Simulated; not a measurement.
# Fermi-contact shifts in NaCrF4

How far does Cr shift the 23Na and 19F resonances of NaCrF4 at 320 K?

Main program and level: unnamed code; DFT, r2SCAN, plane-wave PAW, default files (PAW set soft_2), collinear spin, scalar-relativistic.

## (1) Set-up

It takes space group P2_1/c (No. 14, monoclinic). The conventional cell has a = 7.862 Å, b = 5.328 Å, c = 7.406 Å, α = 90.00°, β = 101.65°, γ = 90.00°. Nearest to Cr lie 6 F at 1.85 to 1.96 Å. Nearest to Na lie 6 F at 2.22 to 2.62 Å. Nearest to F lie 1 Cr at 1.88 Å and 3 Na at 2.26 to 2.62 Å. F has 2 Cr at 1.94 Å and 1 Na at 2.44 Å nearest. Nearest to F lie 1 Cr at 1.85 Å and 2 Na at 2.22 to 2.34 Å. Nearest to F lie 2 Cr at 1.94 to 1.96 Å. Farther neighbours and most contacts between anions are not listed.

The cell is an entry of the Crystallography Open Database; it need not be the form that is stable at ambient conditions. The atoms were relaxed beforehand at this level of theory at fixed cell, with all moments parallel.

## (2) The ferromagnetic state

The hyperfine field is read from the state with all Cr moments parallel, which stands for the saturated paramagnet.

input.yaml

```yaml
crystal:
  lattice:
    - [7.862, 0.0, 0.0]
    - [0.0, 5.328, 0.0]
    - [-1.4955134662, 0.0, 7.2534319789]
  atoms:
    - { symbol: Cr, position: [0.1692264956, 0.2426922332, 0.798178635], spin: 3.0 }
    - { symbol: Cr, position: [0.8307735044, 0.7426922332, 0.701821365], spin: 3.0 }
    - { symbol: Cr, position: [0.8307735044, 0.7573077668, 0.201821365], spin: 3.0 }
    - { symbol: Cr, position: [0.1692264956, 0.2573077668, 0.298178635], spin: 3.0 }
    - { symbol: Na, position: [0.3631009213, 0.7172627156, 0.6112455432] }
    - { symbol: Na, position: [0.6368990787, 0.2172627156, 0.8887544568] }
    - { symbol: Na, position: [0.6368990787, 0.2827372844, 0.3887544568] }
    - { symbol: Na, position: [0.3631009213, 0.7827372844, 0.1112455432] }
    - { symbol: F, position: [0.3691910339, 0.044566011, 0.8132844028] }
    - { symbol: F, position: [0.6308089661, 0.544566011, 0.6867155972] }
    - { symbol: F, position: [0.6308089661, 0.955433989, 0.1867155972] }
    - { symbol: F, position: [0.3691910339, 0.455433989, 0.3132844028] }
    - { symbol: F, position: [0.1685855865, 0.3579878638, 0.5491233888] }
    - { symbol: F, position: [0.8314144135, 0.8579878638, 0.9508766112] }
    - { symbol: F, position: [0.8314144135, 0.6420121362, 0.4508766112] }
    - { symbol: F, position: [0.1685855865, 0.1420121362, 0.0491233888] }
    - { symbol: F, position: [0.3090146706, 0.5181831066, 0.8753056368] }
    - { symbol: F, position: [0.6909853294, 0.0181831066, 0.6246943632] }
    - { symbol: F, position: [0.6909853294, 0.4818168934, 0.1246943632] }
    - { symbol: F, position: [0.3090146706, 0.9818168934, 0.3753056368] }
    - { symbol: F, position: [0.0390883336, 0.9398883345, 0.7060355869] }
    - { symbol: F, position: [0.9609116664, 0.4398883345, 0.7939644131] }
    - { symbol: F, position: [0.9609116664, 0.0601116655, 0.2939644131] }
    - { symbol: F, position: [0.0390883336, 0.5601116655, 0.2060355869] }
magnetization:
  spin_polarized: true
kpoints:
  mp_grid: { grid: [3, 4, 3] }
scf:
  lower_state_search: "off"
  occupations: { method: fermi_dirac, width: 0.02 }
hamiltonian:
  xc: r2scan
output:
  efg:
    contact_densities: true
    quadrupole_moments_barn: { Cr: -0.15, Na: 0.104 }
  forces: false
  write_density: true
  write_potential: true
  elf: true
  volumetric_format: npy
```

Command:

```bash
$ dft run input.yaml --threads 4 --pin off --max-ram 16384MiB --backend cpu --events-out ev --progress --plain --runs-dir out
```

Numbers of over 12 decimals in the logs are rounded to 6 here.

Log:

```text
[a pick of lines, long numbers rounded; other set-up, energy and force rows are left out]
Functional definition: r2SCAN
Crystal: 24 atoms, lattice volume = 303.837 Å³
Basis set: ecut = 500 eV, 7731 PW (Γ), exchange–correlation on 240×160×240 points (64 copies of the dense FFT grid, shifted against one another)
Symmetry: 4 space group operations
Magnetic group: BNS 14.75 (UNI 82), of the structure as read, at distance tolerance 6.7e-5 Å
k-points: 15 of 36
Functional: x = r2scan, c = r2scan; τ floored in thin density (d = 2e-4 eV/Å³)
SCF iter   1: F=-32425.501084 eV  HF=-32478.400502 eV  |F-HF|=5.29e1  |Δ(HF+E_count)|=         —  Δρ=1.03e-1 (↑1.03e-1 ↓6.14e-2)  dr2=6.11e1  dr2_τ=2.49e-1  dr2_m=3.17e0  M=12.000 μB ∫|m|=13.269 μB  β_m=0.30  ethr=3.10e-3  ⟨swp⟩=5.5  Hψ=13994  notcnv=0  defer=136
preconditioner: auto → Resta (q_TF=auto, 2.553 Å⁻¹)  ε∞=4.1  [insulator: Δε(μ)=0.595 eV  Ē_g=14.255 eV  σ=0.020 eV  W_gap=1.00  n_scr=82 (ndim 8)  ℏωp=25.2 eV  f_vac=0.078  D(μ)=0.00/eV (n_scr^D=0)  ε∞_Penn≈4.1]
SCF iter   2: F=-32466.573997 eV  HF=-32469.290190 eV  |F-HF|=2.72e0  |Δ(HF+E_count)|=    9.11e0  Δρ=3.97e-2 (↑3.97e-2 ↓2.96e-2)  dr2=8.61e0  dr2_τ=2.69e-1  dr2_m=1.25e0  M=12.000 μB ∫|m|=12.741 μB  β_m=1.20  ethr=3.10e-3  ⟨swp⟩=3.0  Hψ=8357  notcnv=0  defer=590
SCF iter   3: F=-32468.036134 eV  HF=-32469.293736 eV  |F-HF|=1.26e0  |Δ(HF+E_count)|=   3.55e-3  Δρ=2.02e-2 (↑1.98e-2 ↓2.02e-2)  dr2=5.07e0  dr2_τ=5.79e-2  dr2_m=5.44e-2  M=12.000 μB ∫|m|=12.522 μB  β_m=1.20  ethr=3.10e-3  ⟨swp⟩=2.4  Hψ=8149  notcnv=0  defer=541  κ⁻¹=1.0e0(r=1)
SCF iter   4: F=-32468.994835 eV  HF=-32469.740905 eV  |F-HF|=7.46e-1  |Δ(HF+E_count)|=   4.47e-1  Δρ=1.20e-2 (↑1.20e-2 ↓1.16e-2)  dr2=2.27e0  dr2_τ=2.02e-2  dr2_m=2.79e-2  M=12.000 μB ∫|m|=12.414 μB  β_m=1.20  ethr=2.49e-3  ⟨swp⟩=2.0  Hψ=6105  notcnv=0  defer=542  κ⁻¹=3.3e-1(r=2)
SCF iter   5: F=-32469.545743 eV  HF=-32469.687909 eV  |F-HF|=1.42e-1  |Δ(HF+E_count)|=   5.30e-2  Δρ=5.34e-3 (↑5.31e-3 ↓5.34e-3)  dr2=3.25e-1  dr2_τ=3.57e-3  dr2_m=1.38e-3  M=12.000 μB ∫|m|=12.348 μB  β_m=1.20  ethr=1.11e-3  ⟨swp⟩=2.6  Hψ=7033  notcnv=0  defer=542  κ⁻¹=2.3e-2(r=3)
SCF iter   6: F=-32469.603917 eV  HF=-32469.599373 eV  |F-HF|=4.54e-3  |Δ(HF+E_count)|=   8.85e-2  Δρ=3.43e-3 (↑3.43e-3 ↓3.37e-3)  dr2=1.06e-1  dr2_τ=2.17e-3  dr2_m=3.22e-4  M=12.000 μB ∫|m|=12.354 μB  β_m=1.20  ethr=1.59e-4  ⟨swp⟩=2.0  Hψ=5106  notcnv=0  defer=542  κ⁻¹=9.5e-3(r=4)
SCF iter   7: F=-32469.627402 eV  HF=-32469.604292 eV  |F-HF|=2.31e-2  |Δ(HF+E_count)|=   4.92e-3  Δρ=1.32e-3 (↑1.32e-3 ↓1.32e-3)  dr2=1.10e-2  dr2_τ=6.08e-4  dr2_m=4.98e-5  M=12.000 μB ∫|m|=12.352 μB  β_m=1.20  ethr=5.18e-5  ⟨swp⟩=2.3  Hψ=6851  notcnv=0  defer=542  κ⁻¹=1.6e-3(r=5)
SCF iter   8: F=-32469.629542 eV  HF=-32469.622580 eV  |F-HF|=6.96e-3  |Δ(HF+E_count)|=   1.83e-2  Δρ=8.15e-4 (↑8.15e-4 ↓7.79e-4)  dr2=4.52e-3  dr2_τ=2.04e-4  dr2_m=1.72e-5  M=12.000 μB ∫|m|=12.357 μB  β_m=1.20  ethr=5.41e-6  ⟨swp⟩=2.0  Hψ=6992  notcnv=0  defer=542  κ⁻¹=3.4e-4(r=6)
SCF iter   9: F=-32469.630449 eV  HF=-32469.630145 eV  |F-HF|=3.04e-4  |Δ(HF+E_count)|=   7.57e-3  Δρ=3.62e-4 (↑3.58e-4 ↓3.62e-4)  dr2=1.34e-3  dr2_τ=3.31e-5  dr2_m=3.65e-6  M=12.000 μB ∫|m|=12.363 μB  β_m=1.20  ethr=2.22e-6  ⟨swp⟩=2.0  Hψ=6956  notcnv=0  defer=542  κ⁻¹=7.1e-5(r=7)
SCF iter  10: F=-32469.630647 eV  HF=-32469.630534 eV  |F-HF|=1.13e-4  |Δ(HF+E_count)|=   3.89e-4  Δρ=1.43e-4 (↑1.43e-4 ↓1.25e-4)  dr2=1.81e-4  dr2_τ=3.39e-6  dr2_m=2.90e-6  M=12.000 μB ∫|m|=12.365 μB  β_m=1.20  ethr=6.57e-7  ⟨swp⟩=2.0  Hψ=5918  notcnv=0  defer=542  κ⁻¹=2.2e-5(r=8)
SCF iter  11: F=-32469.630709 eV  HF=-32469.630602 eV  |F-HF|=1.07e-4  |Δ(HF+E_count)|=   6.74e-5  Δρ=7.81e-5 (↑7.27e-5 ↓7.81e-5)  dr2=3.34e-5  dr2_τ=1.15e-6  dr2_m=2.25e-7  M=12.000 μB ∫|m|=12.364 μB  β_m=1.20  ethr=8.86e-8  ⟨swp⟩=2.3  Hψ=6624  notcnv=0  defer=542  κ⁻¹=7.1e-6(r=8)
SCF iter  12: F=-32469.630744 eV  HF=-32469.630721 eV  |F-HF|=2.30e-5  |Δ(HF+E_count)|=   1.19e-4  Δρ=4.01e-5 (↑3.93e-5 ↓4.01e-5)  dr2=1.20e-5  dr2_τ=2.93e-7  dr2_m=5.09e-8  M=12.000 μB ∫|m|=12.364 μB  β_m=1.20  ethr=1.64e-8  ⟨swp⟩=2.0  Hψ=6301  notcnv=0  defer=542  κ⁻¹=2.9e-6(r=8)
SCF iter  13: F=-32469.630746 eV  HF=-32469.630742 eV  |F-HF|=3.87e-6  |Δ(HF+E_count)|=   2.10e-5  Δρ=2.39e-5 (↑2.39e-5 ↓2.32e-5)  dr2=5.01e-6  dr2_τ=9.54e-8  dr2_m=1.51e-8  M=12.000 μB ∫|m|=12.364 μB  β_m=1.20  ethr=5.86e-9  ⟨swp⟩=2.5  Hψ=6268  notcnv=0  defer=542  κ⁻¹=7.3e-6(r=8)
SCF iter  14: F=-32469.630746 eV  HF=-32469.630745 eV  |F-HF|=1.30e-6  |Δ(HF+E_count)|=   2.85e-6  Δρ=7.79e-6 (↑7.79e-6 ↓7.21e-6)  dr2=2.40e-7  dr2_τ=1.28e-8  dr2_m=6.51e-9  M=12.000 μB ∫|m|=12.363 μB  β_m=1.20  ethr=2.46e-9  ⟨swp⟩=2.0  Hψ=6333  notcnv=0  defer=542  κ⁻¹=1.7e-6(r=8)
SCF iter  15: F=-32469.630746 eV  HF=-32469.630746 eV  |F-HF|=5.13e-7  |Δ(HF+E_count)|=   1.00e-6  Δρ=4.81e-6 (↑4.63e-6 ↓4.81e-6)  dr2=1.10e-7  dr2_τ=5.86e-9  dr2_m=4.58e-10  M=12.000 μB ∫|m|=12.364 μB  β_m=1.20  ethr=4.90e-11  ⟨swp⟩=11.9  Hψ=15270  notcnv=0  κ⁻¹=1.0e-5(r=8)
SCF iter  16: F=-32469.630746 eV  HF=-32469.630746 eV  |F-HF|=1.02e-7  |Δ(HF+E_count)|=   4.89e-7  Δρ=2.61e-6 (↑2.61e-6 ↓2.59e-6)  dr2=4.29e-8  dr2_τ=2.25e-9  dr2_m=1.54e-10  M=12.000 μB ∫|m|=12.364 μB  ethr=4.90e-11  ⟨swp⟩=3.0  Hψ=9366  notcnv=0
[...]
atom   5  Na V_zz =    -0.838887   η = 0.8337   by run symmetry: allowed   C_q = -2.1096 MHz
            electrostatic potential = -978.372639 V   contact ρ = 5892.263156 e/Å³   contact ρ_s (e/Å³): all electrons +0.033290, valence +0.030997
  atom   6  Na V_zz =    -0.838887   η = 0.8337   by run symmetry: allowed   C_q = -2.1096 MHz
            electrostatic potential = -978.372639 V   contact ρ = 5892.263156 e/Å³   contact ρ_s (e/Å³): all electrons +0.033290, valence +0.030997
  atom   7  Na V_zz =    -0.838887   η = 0.8337   by run symmetry: allowed   C_q = -2.1096 MHz
            electrostatic potential = -978.372639 V   contact ρ = 5892.263156 e/Å³   contact ρ_s (e/Å³): all electrons +0.033290, valence +0.030997
  atom   8  Na V_zz =    -0.838887   η = 0.8337   by run symmetry: allowed   C_q = -2.1096 MHz
            electrostatic potential = -978.372639 V   contact ρ = 5892.263156 e/Å³   contact ρ_s (e/Å³): all electrons +0.033290, valence +0.030997
  atom   9  F  V_zz =    +8.876800   η = 0.0921   by run symmetry: allowed
            electrostatic potential = -735.912850 V   contact ρ = 3119.780442 e/Å³   contact ρ_s (e/Å³): all electrons +0.059050, valence +0.124253
  atom  10  F  V_zz =    +8.876800   η = 0.0921   by run symmetry: allowed
            electrostatic potential = -735.912850 V   contact ρ = 3119.780442 e/Å³   contact ρ_s (e/Å³): all electrons +0.059050, valence +0.124253
  atom  11  F  V_zz =    +8.876800   η = 0.0921   by run symmetry: allowed
            electrostatic potential = -735.912850 V   contact ρ = 3119.780442 e/Å³   contact ρ_s (e/Å³): all electrons +0.059050, valence +0.124253
  atom  12  F  V_zz =    +8.876800   η = 0.0921   by run symmetry: allowed
            electrostatic potential = -735.912850 V   contact ρ = 3119.780442 e/Å³   contact ρ_s (e/Å³): all electrons +0.059050, valence +0.124253
  atom  13  F  V_zz =   +11.596416   η = 0.3299   by run symmetry: allowed
            electrostatic potential = -734.860639 V   contact ρ = 3119.483024 e/Å³   contact ρ_s (e/Å³): all electrons +0.037022, valence +0.100135
  atom  14  F  V_zz =   +11.596416   η = 0.3299   by run symmetry: allowed
            electrostatic potential = -734.860639 V   contact ρ = 3119.483024 e/Å³   contact ρ_s (e/Å³): all electrons +0.037022, valence +0.100135
  atom  15  F  V_zz =   +11.596416   η = 0.3299   by run symmetry: allowed
            electrostatic potential = -734.860639 V   contact ρ = 3119.483024 e/Å³   contact ρ_s (e/Å³): all electrons +0.037022, valence +0.100135
  atom  16  F  V_zz =   +11.596416   η = 0.3299   by run symmetry: allowed
            electrostatic potential = -734.860639 V   contact ρ = 3119.483024 e/Å³   contact ρ_s (e/Å³): all electrons +0.037022, valence +0.100135
  atom  17  F  V_zz =    +9.218279   η = 0.1762   by run symmetry: allowed
            electrostatic potential = -735.992259 V   contact ρ = 3119.908739 e/Å³   contact ρ_s (e/Å³): all electrons +0.067822, valence +0.145225
  atom  18  F  V_zz =    +9.218279   η = 0.1762   by run symmetry: allowed
            electrostatic potential = -735.992259 V   contact ρ = 3119.908739 e/Å³   contact ρ_s (e/Å³): all electrons +0.067822, valence +0.145225
  atom  19  F  V_zz =    +9.218279   η = 0.1762   by run symmetry: allowed
            electrostatic potential = -735.992259 V   contact ρ = 3119.908739 e/Å³   contact ρ_s (e/Å³): all electrons +0.067822, valence +0.145225
  atom  20  F  V_zz =    +9.218279   η = 0.1762   by run symmetry: allowed
            electrostatic potential = -735.992259 V   contact ρ = 3119.908739 e/Å³   contact ρ_s (e/Å³): all electrons +0.067822, valence +0.145225
  atom  21  F  V_zz =   +11.509234   η = 0.2869   by run symmetry: allowed
            electrostatic potential = -735.235948 V   contact ρ = 3119.571707 e/Å³   contact ρ_s (e/Å³): all electrons +0.085902, valence +0.172741
  atom  22  F  V_zz =   +11.509234   η = 0.2869   by run symmetry: allowed
            electrostatic potential = -735.235948 V   contact ρ = 3119.571707 e/Å³   contact ρ_s (e/Å³): all electrons +0.085902, valence +0.172741
  atom  23  F  V_zz =   +11.509234   η = 0.2869   by run symmetry: allowed
            electrostatic potential = -735.235948 V   contact ρ = 3119.571707 e/Å³   contact ρ_s (e/Å³): all electrons +0.085902, valence +0.172741
  atom  24  F  V_zz =   +11.509234   η = 0.2869   by run symmetry: allowed
            electrostatic potential = -735.235948 V   contact ρ = 3119.571707 e/Å³   contact ρ_s (e/Å³): all electrons +0.085902, valence +0.172741
--- Band table (eV; the first three rows and the last of 30) ---
  k-point 0 ↑: bands = ["-71.8230", "-71.8225", "-71.8224", "-71.8219", "-47.7533", "-47.7522", "-47.7520", "-47.7517", "-42.0912", "-42.0902", "-42.0661", "-42.0651", "-42.0156", "-42.0142", "-42.0091", "-42.0084", "-42.0042", "-42.0030", "-41.9984", "-41.9978", "-21.1834", "-21.0381", "-20.8049", "-20.7538", "-20.6179", "-20.5413", "-20.4308", "-20.3895", "-19.9569", "-19.9021", "-19.8761", "-19.8642", "-19.8068",  [...]
  k-point 1 ↑: bands = ["-71.8229", "-71.8226", "-71.8223", "-71.8221", "-47.7530", "-47.7524", "-47.7520", "-47.7518", "-42.0849", "-42.0839", "-42.0723", "-42.0714", "-42.0153", "-42.0146", "-42.0089", "-42.0086", "-42.0039", "-42.0033", "-41.9983", "-41.9980", "-21.1049", "-20.9697", "-20.9258", "-20.8279", "-20.5761", "-20.5478", "-20.4182", "-20.3976", "-19.9376", "-19.8988", "-19.8922", "-19.8717", "-19.7705",  [...]
  k-point 2 ↑: bands = ["-71.8229", "-71.8226", "-71.8223", "-71.8220", "-47.7531", "-47.7524", "-47.7520", "-47.7517", "-42.0910", "-42.0903", "-42.0660", "-42.0653", "-42.0151", "-42.0137", "-42.0110", "-42.0100", "-42.0026", "-42.0015", "-41.9989", "-41.9982", "-21.1614", "-21.0592", "-20.7956", "-20.7601", "-20.5795", "-20.5257", "-20.4484", "-20.4211", "-19.9111", "-19.8905", "-19.8608", "-19.8591", "-19.8054",  [...]
  k-point 14 ↓: bands = ["-68.1703", "-68.1703", "-68.1699", "-68.1699", "-47.7521", "-47.7521", "-47.7516", "-47.7516", "-38.3968", "-38.3968", "-38.3786", "-38.3786", "-38.3206", "-38.3206", "-38.3171", "-38.3171", "-38.2892", "-38.2892", "-38.2885", "-38.2885", "-20.9789", "-20.9789", "-20.7965", "-20.7965", "-20.4313", "-20.4313", "-20.3892", "-20.3892", "-19.7982", "-19.7982", "-19.7665", "-19.7665", "-19.7001", [...]
[key lines of the parts left out:]
SCF converged after 16 iterations
Magnetization: 12.0000 μB (108.0000 up, 96.0000 down)
Free energy (F): -32469.630746 eV
Fermi energy:    4.813125 eV
```

Wall time 41 s (4 threads of AMD EPYC 9R14 (Zen 4), shared host); peak memory 2.5 GiB.

The cell holds 12.00 μB on 4 Cr, so S = 1.50. The contact field is B = (2μ₀/3) μB ρ_s, 7.769 T for 1 e/Å³, and A_iso = γB/(2πS) sums over all ions. The valence part leaves out the polarisation of the shells that the files keep in the core (H has none; for Li and Na most or all inner electrons count as valence):

| site | atom | atoms in cell | links to Cr | field (T) | valence part (T) | A_iso (MHz) |
| --- | --- | --- | --- | --- | --- | --- |
| Na | 5 | 4 | 5 Cr through links of 101 to 107° (4), 119 to 121° (2) and 139° (1) | 0.259 | 0.241 | 1.94 |
| F(1) | 9 | 4 | bonded to 1 Cr at 1.88 Å | 0.459 | 0.965 | 12.3 |
| F(2) | 13 | 4 | bonded to 2 Cr at 1.94 Å | 0.288 | 0.778 | 7.69 |
| F(3) | 17 | 4 | bonded to 1 Cr at 1.85 Å | 0.527 | 1.13 | 14.1 |
| F(4) | 21 | 4 | bonded to 2 Cr at 1.94 to 1.96 Å | 0.667 | 1.34 | 17.8 |

Spin density in the bc plane at fractional x = 0.169, with atoms of Cr and F within 0.2 Å of it.

Values in e/Å³, 20 rows by 15 columns, each cell a mean:
```
0.0 0.0 0.0 0.0 0.0 0.0 0.0 0.0 0.0 0.0 0.0 0.0 0.0 0.0 0.0
0.0 0.0 0.0 0.0 0.2 0.2 0.0 0.0 0.0 0.0 0.0 0.0 0.0 0.0 0.0
0.0 0.2 0.6 1.1 1.5 0.6 0.1 0.0 0.0 0.0 0.0 0.0 0.0 0.0 0.0
0.0 0.3 1.5 3.4 3.2 1.0 0.2 0.0 0.0 0.0 0.0 0.0 0.0 0.0 0.0
0.0 0.2 1.1 2.6 2.3 1.0 0.2 0.0 0.0 0.0 0.0 0.0 0.0 0.0 0.0
0.0 0.1 0.5 0.7 0.3 0.2 0.1 0.0 0.0 0.0 0.0 0.0 0.0 0.0 0.0
0.0 0.0 0.1 0.1 0.0 0.0 0.0 0.0 0.0 0.0 0.0 0.0 0.0 0.0 0.0
0.0 0.0 0.0 0.0 0.0 0.0 0.0 0.0 0.0 0.0 0.0 0.0 0.0 0.0 0.0
0.0 0.0 0.0 0.0 0.0 0.0 0.1 0.0 0.0 0.0 0.0 0.0 0.0 0.0 0.0
0.0 0.0 0.0 0.0 0.0 0.0 0.0 0.0 0.0 0.0 0.0 0.0 0.0 0.0 0.0
0.0 0.0 0.0 0.0 0.0 0.0 0.0 0.0 0.0 0.0 0.0 0.0 0.0 0.0 0.0
0.0 0.0 0.2 0.2 0.0 0.0 0.0 0.0 0.0 0.0 0.0 0.0 0.0 0.0 0.0
0.0 0.1 0.6 1.4 1.2 0.7 0.2 0.0 0.0 0.0 0.0 0.0 0.0 0.0 0.0
0.0 0.2 1.0 3.0 3.6 1.5 0.4 0.1 0.0 0.0 0.0 0.0 0.0 0.0 0.0
0.0 0.2 1.0 2.2 2.7 1.2 0.2 0.0 0.0 0.0 0.0 0.0 0.0 0.0 0.0
0.0 0.1 0.2 0.3 0.7 0.5 0.1 0.0 0.0 0.0 0.0 0.0 0.0 0.0 0.0
0.0 0.0 0.0 0.0 0.1 0.1 0.0 0.0 0.0 0.0 0.0 0.0 0.0 0.0 0.0
0.0 0.0 0.0 0.0 0.0 0.0 0.0 0.0 0.0 0.0 0.0 0.0 0.0 0.0 0.0
0.0 0.1 0.0 0.0 0.0 0.0 0.0 0.0 0.0 0.0 0.0 0.0 0.0 0.0 0.0
0.0 0.0 0.0 0.0 0.0 0.0 0.0 0.0 0.0 0.0 0.0 0.0 0.0 0.0 0.0
```
Columns run along b (5.3 Å), rows up along c (7.4 Å). Atoms in or near the plane, at fractional coordinates: Cr at (0.24, 0.80), Cr at (0.26, 0.30), F at (0.36, 0.55), F at (0.14, 0.05).

[end of part 1 of 2]

[Logs are printed without paths, hosts, clocks, repeated set-up lines and the standing remarks that a program may print on its own settings, such as how far it seeks lower states.]

[Hosts, paths, dates, database ids (printed as entryN), source tags and the programs' standing remarks are cut or masked in the printed files.]
